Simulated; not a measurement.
# What SiPb2 (model cell, started as cuprite) distorts into

Aim: this structure of SiPb2 (model cell, started as cuprite) is to be tested for unstable modes, and one is followed downhill.

Calculated with an electronic-structure code; DFT PBE, scalar-relativistic, plane waves, PAW.

The structure was built from a prototype and need not be the compound's stable phase.

### 1. The structure

Symmetry: Pn-3m, No. 224, cubic system. The conventional cell has a = 6.148 Å, b = 6.148 Å, c = 6.148 Å, α = 90.00°, β = 90.00°, γ = 90.00°. Nearest to Si lie 4 Pb at 2.66 Å. Nearest to Pb lie 2 Si at 2.66 Å. Farther neighbours are not listed.

### 2. Response at finite wavevector

The cell comes from relaxations at this level that are not shown. Stability and thermal properties need the whole zone. Linear response on a 2×2×2 q mesh gives force constants as far as a supercell of that size would.

Contents of input.yaml:

```yaml
crystal:
  lattice:
    - [6.1481006399, 0.0, 0.0]
    - [0.0, 6.1481006399, 0.0]
    - [0.0, 0.0, 6.1481006399]
  atoms:
    - { symbol: Si, position: [0.0, 0.0, 0.0] }
    - { symbol: Si, position: [0.5, 0.5, 0.5] }
    - { symbol: Pb, position: [0.25, 0.25, 0.25] }
    - { symbol: Pb, position: [0.75, 0.75, 0.25] }
    - { symbol: Pb, position: [0.75, 0.25, 0.75] }
    - { symbol: Pb, position: [0.25, 0.75, 0.75] }
kpoints:
  mp_grid: { grid: [6, 6, 6] }
hamiltonian:
  xc: pbe
scf:
  occupations: { method: methfessel_paxton, width: 0.2 }
output:
  eigenvalues: true
phonons:
  method: dfpt
  qmesh: [2, 2, 2]
  temperatures: { t_max: 1000, t_step: 50 }
  qpath:
    path:
      - [[0.0, 0.0, 0.0], [0.0, 0.5, 0.0], [0.5, 0.5, 0.0], [0.0, 0.0, 0.0], [0.5, 0.5, 0.5], [0.0, 0.5, 0.0]]
      - [[0.5, 0.5, 0.5], [0.5, 0.5, 0.0]]
    npoints: 10
```

Command:

```bash
> dft run input.yaml --threads 8 --pin off --max-ram 14336MiB --backend cpu --events-out ev --progress --plain --runs-dir out
```

Numbers of over 12 decimals in the logs are rounded to 6 here.

The log of the run:

```text
Warning: phonons: the dynamical matrix that this run interpolates holds no multipole term above the dipole-dipole one, and a site of this crystal is no centre of inversion, so its interpolated transverse optical and acoustic branches and sound speeds can stay off near Gamma, and the density of states and the thermodynamics with them. What a run solves at a wave vector of phonons.qpoints, Gamma apart, where the deck admits one, is free of this, and under fd what a larger phonons.supercell samples
Engine: dft, aarch64-unknown-linux-gnu
Pseudopotentials: kind: paw
Pseudopotential: Si, paw, valence charge 4, recommended cutoff 420 eV (normal), Si.paw
Pseudopotential: Pb, paw, valence charge 14, recommended cutoff 420 eV (normal), Pb.paw
Functional definition: PBE
  parameter kappa = 0.804
  parameter beta = 0.066725
  exchange = pbe_x(kappa = kappa, mu = beta*pi^2/3)
  correlation = pbe_c(beta = beta)
Crystal: 6 atoms, lattice volume = 232.393 Å³
Basis set: ecut = 420 eV, 4553 PW (Γ), exchange–correlation on 96×96×96 points (8 copies of the dense FFT grid, shifted against one another)
Bands: 39, of which v1, the nominal top of the filled ones, is band 32 counted from 1 (31 counted from 0)
Symmetry: 48 space group operations
k-points: 20 of 216
Non-local potential: Si, projectors of the file, l = 0: 2, l = 1: 2, l = 2: 2
Non-local potential: Pb, projectors of the file, l = 0: 2, l = 1: 2, l = 2: 2, l = 3: 2
PAW form: soft (Blöchl's): semilocal exchange-correlation on the pseudo side does not see the compensation charge
PAW one-centre angular grid: Si, 110 points (default); XC on 64 Gauss nodes
PAW one-centre angular grid: Pb, 590 points (default); XC on 64 Gauss nodes
Initial density: superposition of atomic densities (neutral atoms: chi_scale 0, normalization atom), corrected by the library's trained network
Initial wavefunctions: pseudopotential atomic-orbital guess
Functional: x = pbe(κ = 0.804, μ = 0.219515), c = pbe(β = 0.066725)
SCF iter   1: F=—  HF=-48892.348567 eV  |F-HF|=—  |Δ(HF+E_count)|=         —  Δρ=2.13e-3  dr2=2.37e-2  ethr=1.77e-3  ⟨swp⟩=11.0  Hψ=3740  notcnv=0
preconditioner: auto → Kerker (q_TF=auto, 2.201 Å⁻¹)  [metal: Δε(μ)=0.038 eV  Ē_g=14.021 eV  σ=0.200 eV  W_gap=0.16  n_scr=32 (ndim 8)  ℏωp=19.5 eV  f_vac=0.002  D(μ)=4.21/eV (n_scr^D=26)]
SCF iter   2: F=—  HF=-48892.350699 eV  |F-HF|=—  |Δ(HF+E_count)|=   2.13e-3  S|Δr|=    0.00e0  Δρ=1.27e-3  dr2=6.82e-3  ethr=3.70e-5  ⟨swp⟩=2.6  Hψ=1417  notcnv=0  defer=2
SCF iter   3: F=—  HF=-48892.351373 eV  |F-HF|=—  |Δ(HF+E_count)|=   6.75e-4  S|Δr|=    0.00e0  Δρ=3.22e-4  dr2=5.32e-4  ethr=1.07e-5  ⟨swp⟩=2.0  Hψ=926  notcnv=0  defer=2
SCF iter   4: F=—  HF=-48892.351551 eV  |F-HF|=—  |Δ(HF+E_count)|=   1.78e-4  S|Δr|=    0.00e0  Δρ=9.18e-5  dr2=3.28e-5  ethr=8.31e-7  ⟨swp⟩=2.0  Hψ=1003  notcnv=0  defer=2
SCF iter   5: F=—  HF=-48892.351573 eV  |F-HF|=—  |Δ(HF+E_count)|=   2.13e-5  S|Δr|=    0.00e0  Δρ=2.46e-5  dr2=2.23e-6  ethr=5.12e-8  ⟨swp⟩=2.0  Hψ=1033  notcnv=0  defer=2
SCF iter   6: F=—  HF=-48892.351535 eV  |F-HF|=—  |Δ(HF+E_count)|=   3.72e-5  S|Δr|=    0.00e0  Δρ=7.94e-6  dr2=1.92e-7  ethr=3.49e-9  ⟨swp⟩=2.8  Hψ=1407  notcnv=0  defer=2
SCF iter   7: F=—  HF=-48892.351536 eV  |F-HF|=—  |Δ(HF+E_count)|=   1.32e-7  S|Δr|=    0.00e0  Δρ=2.13e-6  dr2=1.13e-8  ethr=3.01e-10  ⟨swp⟩=2.0  Hψ=1427  notcnv=0  defer=2
SCF iter   8: F=—  HF=-48892.351536 eV  |F-HF|=—  |Δ(HF+E_count)|=   1.30e-8  S|Δr|=    0.00e0  Δρ=6.27e-7  dr2=1.99e-9  ethr=1.76e-11  ⟨swp⟩=2.0  Hψ=1013  notcnv=0  defer=2
SCF iter   9: F=—  HF=-48892.351536 eV  |F-HF|=—  |Δ(HF+E_count)|=   1.05e-9  S|Δr|=    0.00e0  Δρ=2.64e-7  dr2=2.31e-10  ethr=3.11e-12  ⟨swp⟩=3.0  Hψ=1476  notcnv=0  defer=2
SCF iter  10: F=—  HF=-48892.351536 eV  |F-HF|=—  |Δ(HF+E_count)|=  1.31e-10  S|Δr|=    0.00e0  Δρ=7.77e-8  dr2=2.07e-11  ethr=1.00e-12  ⟨swp⟩=2.0  Hψ=858  notcnv=0  defer=2
SCF iter  11: F=-48892.351536 eV  HF=-48892.351536 eV  |F-HF|=3.64e-11  |Δ(HF+E_count)|=  2.91e-11  S|Δr|=    0.00e0  Δρ=1.43e-8  dr2=7.08e-13  ethr=1.00e-12  ⟨swp⟩=11.8  Hψ=4312  notcnv=0
SCF 1 converged in 11 iterations: F = -48892.351536 eV  dr2 = 7.08e-13
  greatest PAW one-centre occupation: 0.979 electrons in one spin orbital (limit 2), on the Pb atom at site 4 (counted from 0), in its partial waves of l = 2
Initial density: read from a saved state, or passed on in memory by an earlier SCF of this step, an earlier step, the calling program or the single point that the run made first
iter 1 solved again at ethr=4.57e-7 eV; its pass at ethr=3.10e-3 eV (dr2=2.93e-4 eV) is discarded
SCF iter   1: F=—  HF=-48892.351574 eV  |F-HF|=—  |Δ(HF+E_count)|=         —  Δρ=6.98e-7  dr2=2.66e-9  ethr=4.57e-7  ⟨swp⟩=4.4  Hψ=6237  notcnv=0
eigensolver tolerance schedule: the retry pair's looser diagonalisation over-reported the residual by 109897.95 of it (diagonalisation noise at an unbounded share of the residual, at the tolerance the schedule requests for it); recorded, not acted on — ethr = c·dr2/N_el stays at c = 1.0e-1
preconditioner: auto → Kerker (q_TF=auto, 2.201 Å⁻¹)  [metal: Δε(μ)=0.051 eV  Ē_g=14.000 eV  σ=0.200 eV  W_gap=0.22  n_scr=32 (ndim 8)  ℏωp=19.5 eV  f_vac=0.000  D(μ)=4.16/eV (n_scr^D=26)]
SCF iter   2: F=—  HF=-48892.351536 eV  |F-HF|=—  |Δ(HF+E_count)|=   3.89e-5  S|Δr|=    0.00e0  Δρ=3.48e-7  dr2=6.04e-10  ethr=4.16e-12  ⟨swp⟩=4.3  Hψ=2484  notcnv=0
SCF iter   3: F=—  HF=-48892.351536 eV  |F-HF|=—  |Δ(HF+E_count)|=  8.73e-11  S|Δr|=    0.00e0  Δρ=2.30e-7  dr2=2.74e-10  ethr=1.00e-12  ⟨swp⟩=1.1  Hψ=782  notcnv=0
SCF iter   4: F=—  HF=-48892.351536 eV  |F-HF|=—  |Δ(HF+E_count)|=  5.82e-11  S|Δr|=    0.00e0  Δρ=1.32e-7  dr2=8.79e-11  ethr=1.00e-12  ⟨swp⟩=1.1  Hψ=781  notcnv=0
SCF iter   5: F=—  HF=-48892.351536 eV  |F-HF|=—  |Δ(HF+E_count)|=  7.28e-12  S|Δr|=    0.00e0  Δρ=9.73e-8  dr2=5.25e-11  ethr=1.00e-12  ⟨swp⟩=1.1  Hψ=783  notcnv=0
SCF iter   6: F=—  HF=-48892.351536 eV  |F-HF|=—  |Δ(HF+E_count)|=  1.46e-11  S|Δr|=    0.00e0  Δρ=8.84e-8  dr2=4.24e-11  ethr=1.00e-12  ⟨swp⟩=1.1  Hψ=782  notcnv=0
SCF iter   7: F=-48892.351536 eV  HF=-48892.351536 eV  |F-HF|=2.18e-11  |Δ(HF+E_count)|=    0.00e0  S|Δr|=    0.00e0  Δρ=3.25e-8  dr2=6.37e-12  ethr=1.00e-12  ⟨swp⟩=4.5  Hψ=2415  notcnv=0
SCF 2 converged in 7 iterations: F = -48892.351536 eV  dr2 = 6.37e-12
  greatest PAW one-centre occupation: 0.979 electrons in one spin orbital (limit 2), on the Pb atom at site 2 (counted from 0), in its partial waves of l = 2
phonons: the bands overlap, so this run is a metal and interpolates without the dipole-dipole term. If the crystal is really an insulator or semiconductor, its LO-TO splitting is missing
NSCF: frozen V_eff on 20 k-points
NSCF: frozen V_eff on 68 k-points
DFPT response loops at q = (0, 0, 0) (fractional): preconditioner auto → Kerker (q_TF=auto, 2.201 Å⁻¹) (partly filled bands, converged f_vac=0.000); β = 1.00, the filter's whole step (`scf.mixing.beta` (0.50) is not read by the response loops under this deck's `scf.mixing.preconditioner`; to damp them name `kerker` or `kerker_dos`, under which they read `scf.mixing.beta`, and type it under 1.00, their step now; both keys bind the ground state too); Broyden in place of MSR1
NSCF: frozen V_eff on 224 k-points
DFPT response loops at q = (0, 0, -0.5) (fractional): mixed as the last ones told, above
NSCF: frozen V_eff on 224 k-points
DFPT response loops at q = (0, -0.5, -0.5) (fractional): mixed as the last ones told, above
NSCF: frozen V_eff on 136 k-points
DFPT response loops at q = (-0.5, -0.5, -0.5) (fractional): mixed as the last ones told, above
SCF converged after 11 iterations
Stability not checked: this state was not tested for a lower state beside it, because cold or Methfessel-Paxton smearing, or corrected tetrahedra, fill the levels in a way that the test cannot read (fill_not_monotonic; see scf.lower_state_search)
Free energy (F): -48892.351536 eV
Harris-Foulkes:  -48892.351536 eV  (|F-HF|=3.64e-11)
Internal energy: -48892.352779 eV  (E = F + TS)
E sigma→0 (E₀):  -48892.351846 eV
Entropy (-TS):   0.001243 eV (0.207 meV/atom)
Fermi energy:    5.563664 eV
--- Per-component energies (eV) ---
  E_band       = -438.980096
  E_kinetic    = 1228.094507
  E_local      = -5602.453281  (includes V_loc(G=0)·N_el)
  E_nonlocal   = 1451.173243
  E_hartree    = 2222.606267
  E_xc         = -986.484078
  E_vxc        = -613.912188  (∫ρ·V_xc dr)
  E_paw        = -42649.121291  (= ΣΔE_a)
  E_vpaw       = -1347.095082  (= ΣTr[D̂ρ^β])
  E_aug_tail   = 0.000196  (compensation charges beyond the density's cutoff)
  E_ewald      = -4556.168342
  E_smearing   = 0.001243  (= −TS)
  E_closure    = -0.000000  (closes the sum)
  Σ components = -48892.351536   (vs F -48892.351536, Δ=0.00e0)
--- Band table (eV; the first three rows and the last of 20) ---
  k-point 0: bands = [... 28 lower, 2.9003, 3.8764, 3.8764, 6.7462, 6.7462, 6.7462, 6.7621, 6.7621, ... 3 higher]
  k-point 1: bands = [... 28 lower, 3.7456, 3.9922, 4.0474, 6.1619, 6.1619, 6.3512, 6.7946, 7.2252, ... 3 higher]
  k-point 2: bands = [... 28 lower, 4.3345, 4.5046, 4.7091, 5.5989, 5.8984, 5.8984, 6.6152, 6.7139, ... 3 higher]
  k-point 19: bands = [... 28 lower, 2.8918, 5.4460, 5.4460, 5.4460, 7.3157, 7.3157, 7.3157, 7.4999, ... 3 higher]
--- Phonons (Γ-DFPT): 2 representative perturbations + reference (Σ response iterations 7) ---
  ASR residual: 1.076e-5 → 0.000e0 eV/Å²; symmetrization residual: 2.628e-6 eV/Å²
  ASR residual per site (eV/Å²): 8.23e-6 8.23e-6 1.08e-5 1.08e-5 1.08e-5 1.08e-5
  Γ frequencies (cm⁻¹): -57.62 -57.62 -57.62 -47.14 -47.14 -47.14 -44.83 -44.83 0.00 0.00 0.00 110.34 195.26 195.26 195.26 247.62 247.62 247.62
--- Phonons (arbitrary-q DFPT): 4 irreducible q on the 2×2×2 mesh ---
  q = [0.0000, 0.0000, 0.0000] (star 1, of the zone-centre solve; hermiticity 1.20e-6, symmetrization 7.06e-12): -57.62 -57.62 -57.62 -47.14 -47.14 -47.14 -44.83 -44.83 -0.00 0.00 0.00 110.34 195.26 195.26 195.26 247.62 247.62 247.62
  q = [0.0000, 0.0000, -0.5000] (star 3, 4 solved perturbations in 284 linear systems a pass and spin channel, the states on 112 of 216 k-point pairs; hermiticity 2.35e-6, symmetrization 2.29e-12): -56.76 -56.76 -51.26 -51.26 -48.31 -48.31 -38.02 -38.02 -26.06 -26.06 66.03 66.03 173.37 173.37 233.23 233.23 260.55 260.55
  q = [0.0000, -0.5000, -0.5000] (star 3, 4 solved perturbations in 284 linear systems a pass and spin channel, the states on 112 of 216 k-point pairs; hermiticity 1.41e-6, symmetrization 1.37e-12): -56.69 -56.69 -51.46 -51.46 -40.54 -40.54 -40.11 -40.11 -25.94 -25.94 67.50 67.50 173.52 173.52 224.79 224.79 257.16 257.16
  q = [-0.5000, -0.5000, -0.5000] (star 1, 2 solved perturbations in 108 linear systems a pass and spin channel, the states on 68 of 216 k-point pairs; hermiticity 1.42e-6, symmetrization 2.16e-12): -67.89 -67.89 -67.89 -38.77 -38.77 -38.77 -36.25 -36.25 -22.26 -22.26 -22.26 111.81 210.17 210.17 210.17 247.21 247.21 247.21
  sum rule: each row above includes the acoustic sum rule's correction from the zone centre's row sums; it moved no ω² by more than (0.28 cm⁻¹)²
  mesh force constants: q→R imaginary residual 3.04e-17; ASR residual 1.076e-5 → 0.000e0 eV/Å²; symmetrization residual 4.885e-15 eV/Å²
  interpolated dispersion: 62 rows × 18 modes
  density of states and harmonic sums: on the 10×10×10 q-mesh, interpolated from the force constants of a 2×2×2 supercell (no non-analytic term)
  largest difference from the sums on the solved wave vectors: F 7.66e-2 eV, S 9.57e-5 and C_V 2.04e-5 eV/K
  zero-point energy: 0.090365 eV/cell   skipped modes (ω ≤ 0): 565, of them read as no rigid motion or as one in doubt: 562 (1.002e1 modes/cell left out, lowest -67.89 cm⁻¹)   left out of the sums: 5.57e-1 of the cell's modes: C_V's classical limit lies that fraction below 3 k_B per atom; for a crystal, a wire or a layer, F and S can be off by more, and a phonons.interpolated_qmesh denser along its periods is the remedy for the sampling
```

The job ended after 4.6 min (8 threads of Arm Neoverse N1, shared host; peak memory 3.1 GiB).

Numbers from this step:

| Item | Value |
| --- | --- |
| volume per atom | 38.73 Å³ |
| gap on the k-mesh | 0 eV |
| sum-rule residual before enforcement | 1.08e-5 eV/Å² |
| lowest frequency on the path | -67.89 cm⁻¹ |
| point group | m-3m |
| highest frequency on the path or at a solved wavevector | 262.3 cm⁻¹ |
| highest optical mode at the zone centre (no LO-TO term) | 247.6 cm⁻¹ |
| lowest optical zone-centre mode | -57.62 cm⁻¹ |
| lowest mode on the q mesh (acoustic modes at Γ apart) | -67.89 cm⁻¹ |

Frequencies (cm⁻¹) solved at each irreducible wavevector; negative means imaginary. Frequencies by wavevector, by row:

| q in reciprocal lattice units | star | mode 1 | mode 2 | mode 3 | mode 4 | mode 16 | mode 17 | mode 18 |
| --- | --- | --- | --- | --- | --- | --- | --- | --- |
| 0 0 0 | 1 | -57.6 | -57.6 | -57.6 | -47.1 | 247.6 | 247.6 | 247.6 |
| 0 0 -0.5 | 3 | -56.8 | -56.8 | -51.3 | -51.3 | 233.2 | 260.6 | 260.6 |
| 0 -0.5 -0.5 | 3 | -56.7 | -56.7 | -51.5 | -51.5 | 224.8 | 257.2 | 257.2 |
| -0.5 -0.5 -0.5 | 1 | -67.9 | -67.9 | -67.9 | -38.8 | 247.2 | 247.2 | 247.2 |

Interpolated from a 2×2×2 q mesh. The phonon branches at the labelled points (cm⁻¹):

| point | branch 1 | branch 2 | branch 3 | branch 4 | branch 15 | branch 16 | branch 17 | branch 18 |
| --- | --- | --- | --- | --- | --- | --- | --- | --- |
| Γ | -58 | -58 | -58 | -47 | 195 | 248 | 248 | 248 |
| halfway | -54 | -54 | -52 | -51 | 211 | 245 | 255 | 255 |
| X | -57 | -57 | -51 | -51 | 233 | 233 | 260 | 260 |
| halfway | -57 | -57 | -51 | -51 | 226 | 226 | 260 | 260 |
| M | -57 | -57 | -52 | -52 | 225 | 225 | 257 | 257 |
| halfway | -55 | -54 | -54 | -50 | 205 | 244 | 254 | 260 |
| Γ | -58 | -58 | -58 | -47 | 195 | 248 | 248 | 248 |
| halfway | -60 | -60 | -48 | -48 | 194 | 252 | 254 | 254 |
| R | -68 | -68 | -68 | -39 | 210 | 247 | 247 | 247 |
| halfway | -65 | -60 | -49 | -49 | 208 | 242 | 253 | 260 |
| X | -57 | -57 | -51 | -51 | 233 | 233 | 260 | 260 |
| jump to R | -68 | -68 | -68 | -39 | 210 | 247 | 247 | 247 |
| halfway | -65 | -65 | -58 | -44 | 213 | 240 | 254 | 254 |
| M | -57 | -57 | -52 | -52 | 225 | 225 | 257 | 257 |

Symmetry leaves 4 wavevectors to solve. The lowest mode among them, the acoustic zeros apart, lies at q = (-0.5, -0.5, -0.5) and is imaginary, 67.9i cm⁻¹, so the energy falls along it.

### 3. The mode frozen in, largest atomic shift 0 Å

The mode followed lies at Γ with frequency 57.6i cm⁻¹ and is 3-fold degenerate, one of the unstable modes though not the softest. At small amplitude the distorted cell has space group no. 160 by a symmetry search on the positions. The undistorted cell that holds it gives the zero of energy on the same k mesh.

input.yaml, the sections that differ from step 2:

```yaml
output:
  forces: true
  stress: true
  eigenvalues: true
# crystal, kpoints, hamiltonian, scf: as in step 2
# phonons: removed
```

The log of the run:

```text
[...]
Crystal: 6 atoms, lattice volume = 232.393 Å³
Basis set: ecut = 420 eV, 4553 PW (Γ), exchange–correlation on 90×90×90 points (8 copies of the dense FFT grid, shifted against one another)
Bands: 39, of which v1, the nominal top of the filled ones, is band 32 counted from 1 (31 counted from 0)
Symmetry: 48 space group operations
[...]
k-points: 20 of 216
[...]
k-point 0: bands = [... 28 lower, 2.9003, 3.8764, 3.8764, 6.7462, 6.7462, 6.7462, 6.7621, 6.7621, ... 3 higher]
  k-point 1: bands = [... 28 lower, 3.7456, 3.9922, 4.0474, 6.1619, 6.1619, 6.3512, 6.7946, 7.2252, ... 3 higher]
  k-point 2: bands = [... 28 lower, 4.3345, 4.5046, 4.7091, 5.5989, 5.8984, 5.8984, 6.6152, 6.7139, ... 3 higher]
  k-point 19: bands = [... 28 lower, 2.8918, 5.4459, 5.4459, 5.4459, 7.3157, 7.3157, 7.3157, 7.4999, ... 3 higher]
[key lines of the parts left out:]
SCF converged after 7 iterations
Free energy (F): -48892.351536 eV
Fermi energy:    5.563664 eV
P = ⅓ Tr σ = -0.0024 GPa (-0.024 kbar)
```

It took 2.9 s on 8 threads; peak memory 0.82 GiB.

This step gave:

| Quantity | Value |
| --- | --- |
| pressure | -0.002381 GPa |
| energy from the undistorted cell | 0 meV/atom |

The run ends at a pressure of 0.00 GPa.

### 4. The mode frozen in, largest atomic shift 0.6 Å

The atoms are moved along the unstable eigenvector, the largest shift by 0.6 Å, with the cell fixed.

input.yaml, the sections that differ from step 3:

```yaml
crystal:
  lattice:
    - [6.1481006399, 0.0, 0.0]
    - [0.0, 6.1481006399, 0.0]
    - [0.0, 0.0, 6.1481006399]
  atoms:
    - { symbol: Si, position: [0.0563442568, 0.0563442568, -0.0563442568] }
    - { symbol: Si, position: [0.5563442568, 0.5563442568, 0.4436557432] }
    - { symbol: Pb, position: [0.2461813985, 0.2461813985, 0.2993897083] }
    - { symbol: Pb, position: [0.7917525054, 0.7917525054, 0.2082474946] }
    - { symbol: Pb, position: [0.7006102917, 0.2461813985, 0.7538186015] }
    - { symbol: Pb, position: [0.2461813985, 0.7006102917, 0.7538186015] }
# kpoints, hamiltonian, scf, output: as in step 3
```

The log of the run:

```text
[...]
Crystal: 6 atoms, lattice volume = 232.393 Å³
Basis set: ecut = 420 eV, 4553 PW (Γ), exchange–correlation on 90×90×90 points (8 copies of the dense FFT grid, shifted against one another)
Bands: 39, of which v1, the nominal top of the filled ones, is band 32 counted from 1 (31 counted from 0)
Symmetry: 6 space group operations
[...]
k-points: 32 of 216 (time reversal used)
[...]
k-point 0: bands = [... 28 lower, 3.5565, 3.6778, 3.6778, 6.0254, 6.3312, 6.3312, 6.8685, 7.2585, ... 3 higher]
  k-point 1: bands = [... 28 lower, 3.7836, 3.8184, 4.1498, 5.8280, 5.9244, 6.5303, 6.6401, 7.2864, ... 3 higher]
  k-point 2: bands = [... 28 lower, 4.1000, 4.1994, 4.6972, 5.3287, 5.8991, 6.1028, 6.5394, 6.8067, ... 3 higher]
  k-point 31: bands = [... 28 lower, 3.7382, 5.4470, 5.7468, 5.7468, 6.7206, 6.7206, 7.2349, 7.8229, ... 3 higher]
[key lines of the parts left out:]
SCF converged after 7 iterations
Free energy (F): -48892.834213 eV
Fermi energy:    5.593377 eV
P = ⅓ Tr σ = -1.5638 GPa (-15.638 kbar)
```

The job ended after 6.1 s (8 threads; peak memory 0.8 GiB; 45 s of CPU time).

This step gave:

| Item | Value |
| --- | --- |
| pressure | -1.564 GPa |
| energy from the undistorted cell | -80.55 meV/atom |

The energy, extrapolated to zero smearing, is -80.55 meV/atom against the undistorted cell.

The run ends at a pressure of -1.56 GPa, with forces up to 1.2 eV/Å.

### 5. Energy along the mode, all amplitudes (two of the runs are shown above)

An imaginary frequency means negative curvature, so the energy should fall and then rise again as anharmonic terms take over.

This step gave:

| Property | Result |
| --- | --- |
| depth at the lowest point sampled | 80.55 meV/atom |
| largest atomic shift at that point | 0.6 Å |

Table of energy from the parent by largest atomic shift:

| largest atomic shift (Å) | energy from the parent (meV/atom) |
| --- | --- |
| 0.000 | 0 |
| 0.040 | -0.529 |
| 0.080 | -2.11 |
| 0.140 | -6.40 |
| 0.220 | -15.6 |
| 0.320 | -31.6 |
| 0.450 | -55.9 |
| 0.600 | -80.5 |

Displacement at unit largest shift by atom:

| atom | x (Å) | y (Å) | z (Å) | size |
| --- | --- | --- | --- | --- |
| Si1 | 0.577 | 0.577 | -0.577 | 0.999 |
| Si2 | 0.577 | 0.577 | -0.577 | 0.999 |
| Pb3 | -0.039 | -0.039 | 0.506 | 0.509 |
| Pb4 | 0.428 | 0.428 | -0.428 | 0.741 |
| Pb5 | -0.506 | -0.039 | 0.039 | 0.509 |
| Pb6 | -0.039 | -0.506 | 0.039 | 0.509 |

The lowest of the steps tried is the last one, at 0.6 Å, 80.5 meV/atom below the parent; the bottom of the well need not coincide with a step.

(Continued in part 2 of 3.)

[Logs are printed without paths, hosts, clocks, repeated set-up lines and the standing remarks that a program may print on its own settings, such as how far it seeks lower states.]

[Hosts, paths, dates, database ids (printed as entryN), source tags and the programs' standing remarks are cut or masked in the printed files.]
